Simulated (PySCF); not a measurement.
Gas-phase reaction: 3 SiHF₃ + trisilylamine = 6 SiHF + 3 HF + NH₃

Energies from PySCF, thermal terms from the rigid-rotor harmonic-oscillator model, ideal gas at 1 bar. † marks an energy on the PBE0/def2-TZVP geometry and frequencies; other levels use their own. MP2 and CCSD(T) freeze the core. 6-31G* has spherical d functions here. All species are closed-shell singlets. B3LYP is the form with VWN-RPA correlation. SiHF: computed as isolated molecules; such fragments, hydroxides, amides, oligomers or adducts are transient or little studied in the gas. MP2 isn't extrapolated to the basis-set limit. CCSD(T) isn't extrapolated to the basis-set limit.

| level | ΔH°(298 K), kJ |
|---|---|
| B3LYP/def2-TZVP† | 1806 |
| BLYP/def2-TZVP† | 1689 |
| CCSD(T)/def2-SVP† | (withheld) |
| HF/6-31G* | 1960 |
| HF/def2-TZVP† | (withheld) |
| M06-2X/def2-TZVP† | 1941 |
| MP2/def2-SVP† | (withheld) |
| PBE/def2-TZVP† | (withheld) |
| LDA/def2-TZVP† | 2006 |

Q: Some entries are withheld; supply them.

A: 
- CCSD(T)/def2-SVP†, ΔH°(298 K), kJ: 1779
- HF/def2-TZVP†, ΔH°(298 K), kJ: 1936
- MP2/def2-SVP†, ΔH°(298 K), kJ: 1906
- PBE/def2-TZVP†, ΔH°(298 K), kJ: 1794
